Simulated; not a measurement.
# Decaying states in the gap of AsPbBrO2, part 2 of 2

A new crystal, AsPbBrO2: structure, gap and complex bands. It is built by putting As for Bi, Br for F in the BiPbO2F structure of space group Cm, with the volume rescaled by atomic radii. The parent structure comes from the Materials Project.

LDA DFT, plane waves, PAW files (the session's first sound run).

So far, gap on path (eV): step 3 (band edges) 1.46.

The structure was built from a prototype and need not be the compound's stable phase.

## 5. Band edges at another level (continued)

Electronic bands along the path, in eV, zero at the Fermi level (highest filled level under fixed occupations); v1 is the highest filled band, c1 the lowest empty one:

```
  point     v4     v3     v2     v1    c1    c2    c3    c4
    VBM  -1.93  -1.42  -1.07   0.00  1.86  3.59  5.23  5.23
halfway  -1.84  -1.40  -1.14  -0.18  1.69  3.87  5.12  5.32
    CBM  -1.72  -1.39  -1.25  -0.42  1.52  4.20  4.97  5.31
```

The searched edges give 1.52 eV, against 1.53 eV on the mesh.

## 6. Complex bands at another level

This step: PBE DFT, plane waves, PAW files; complex bands by layer matching along the plane's normal.

The complex bands at that level, over its own gap, at (0, 0) and (0.1562, -0.1562).

Input file input.yaml:

```yaml
crystal:
  lattice:
    - [4.012360377, 0.0, 0.0]
    - [1.896308266, 3.535965321, 0.0]
    - [-0.307844858, -0.184225721, 6.970726574]
  atoms:
    - { symbol: As, position: [0.6473938773, 0.6473938773, 0.3634634868] }
    - { symbol: Pb, position: [0.3790794237, 0.3790794237, 0.7459405213] }
    - { symbol: O, position: [0.4026758636, 0.4026758636, 0.3939735265] }
    - { symbol: O, position: [0.7128481157, 0.7128481157, 0.6127465452] }
    - { symbol: Br, position: [0.0497257198, 0.0497257198, 0.0331759201] }
kpoints:
  mp_grid: { grid: [6, 6, 4] }
scf:
  occupations: { method: fixed }
hamiltonian:
  xc: pbe
output:
  eigenvalues: true
  transmission:
    leads: [[0, 0]]
    kpoints: [[0.0, 0.0], [0.1562, -0.1562]]
    e_range: [-1.0, 2.52]
    de: 0.09
```

Launch:

```sh
dft run input.yaml --threads 2 --pin off --max-ram 4096MiB --backend cpu --events-out ev --progress --plain --runs-dir out
```

Run time: 9.2 s. Hardware: 2 threads of Intel Xeon 6975P-C (Granite Rapids), shared host; peak memory 0.5 GiB.

Numbers from this step:

```yaml
level_to_which_the_leads_are_filled: 0.7646 eV from the Fermi level
decay_constant_at_the_filling_level_zone_centre: 0.5083 Å⁻¹
decay_constant_at_the_filling_level_slowest_listed_point: 0.2845 Å⁻¹
```

K parallel (0, 0); values up to 1.5 1/Å, a degenerate pair printed once or twice; energies at which all values exceed this have no row. Im kz of the slowest decaying states against energy, zero at the highest filled level on the SCF mesh:

```
energy (eV)  decay 1 (Å⁻¹)  decay 2 (Å⁻¹)  decay 3 (Å⁻¹)  decay 4 (Å⁻¹)
      -1.00         0.0725          0.612          0.682          0.727
      -0.82          0.126          0.620          0.731          0.815
      -0.73          0.130          0.621          0.735          0.834
      -0.55          0.116          0.621          0.731          0.855
      -0.46         0.0926          0.619          0.723          0.862
      -0.28          0.613          0.701          0.869          0.923
      -0.19          0.609          0.685          0.870          0.928
      -0.01          0.598          0.645          0.870          0.937
       0.08          0.187          0.592          0.618          0.869
       0.26          0.386          0.518          0.576          0.865
       0.44          0.479          0.558          0.858          0.951
       0.53          0.489          0.547          0.854          0.953
       0.71          0.503          0.522          0.845          0.955
       0.80          0.508          0.509          0.840          0.956
       0.98          0.475          0.517          0.829          0.957
       1.07          0.456          0.520          0.823          0.953
       1.25          0.409          0.524          0.809          0.924
       1.43          0.343          0.527          0.794          0.904
       1.52          0.296          0.527          0.786          0.894
       1.70         0.0907          0.527          0.769          0.874
       1.79          0.511          0.542          0.760          0.865
       1.97          0.223          0.460          0.589          0.740
       2.06          0.278          0.445          0.601          0.729
       2.24          0.341          0.420          0.620          0.703
       2.33          0.362          0.408          0.631          0.687
       2.51          0.385          0.392          0.652          0.778
```

K parallel (0.1562, -0.1562); values up to 1.5 1/Å, a degenerate pair printed once or twice; energies at which all values exceed this have no row. Im kz of the slowest decaying states against energy, zero at the highest filled level on the SCF mesh:

```
energy (eV)  decay 1 (Å⁻¹)  decay 2 (Å⁻¹)  decay 3 (Å⁻¹)  decay 4 (Å⁻¹)
      -1.00          0.233          0.611          0.828          0.940
      -0.73          0.282          0.609          0.888           1.28
      -0.46          0.242          0.459          0.805           1.09
      -0.28          0.304          0.387          0.766           1.19
      -0.01          0.323          0.488          0.712           1.21
       0.26          0.321          0.542          0.668           1.21
       0.53          0.308          0.572          0.643           1.21
       0.80          0.285          0.588          0.630           1.18
       0.98          0.260          0.594          0.624           1.17
       1.25          0.201          0.598          0.614           1.14
       1.52         0.0225          0.598          0.603           1.11
       1.79          0.590          0.595           1.08           1.18
       1.97         0.0231          0.579          0.592           1.06
       2.24          0.196          0.560          0.586           1.04
       2.51          0.245          0.537          0.580           1.01
```

At the listed wavevectors the last open channel is at -0.01 eV and the next at +1.61 eV on the grid. At +0.80 eV, the grid energy nearest the filling level (the middle of the gap on the SCF mesh), the slowest state at the listed wavevectors decays with κ = 0.284 Å⁻¹, its amplitude falling by e over 3.5 Å; the first such run, plane (001), gave 0.282 Å⁻¹ over as many of its listed wavevectors.

## 7. Outcome

| Item | Value |
| --- | --- |
| band gap | 1.46 eV |
| least decay constant at mid-gap, normal to (001) | 0.282 Å⁻¹ |
| least decay constant, PBE | 0.284 Å⁻¹ |

**Reading.** With LDA, the slowest decay at the wavevectors tried is κ = 0.282 Å⁻¹, normal to (001). Through such a film the transmission near mid-gap falls as exp(−2κd), a factor of ten every 4.1 Å. A free electron under a barrier of half the gap would need a mass of 0.41 mₑ to decay at this rate. The slowest decay isn't at the zone centre. With PBE the gap goes from 1.46 to 1.52 eV and the decay constant, over the first 2 listed wavevectors, from 0.282 to 0.284 Å⁻¹. The compound is made up by substitution; its stability against other phases and against distortions of the cell's symmetry was not tested. A semilocal functional narrows gaps, while spin-orbit coupling, left out here, narrows them in compounds of heavy elements, so the error in κ can go either way.

[Logs are printed without paths, hosts, clocks, repeated set-up lines and the standing remarks that a program may print on its own settings, such as how far it seeks lower states.]

[Hosts, paths, dates, database ids (printed as entryN), source tags and the programs' standing remarks are cut or masked in the printed files.]

[New means built here by substitution; the compound itself may be known and measured.]
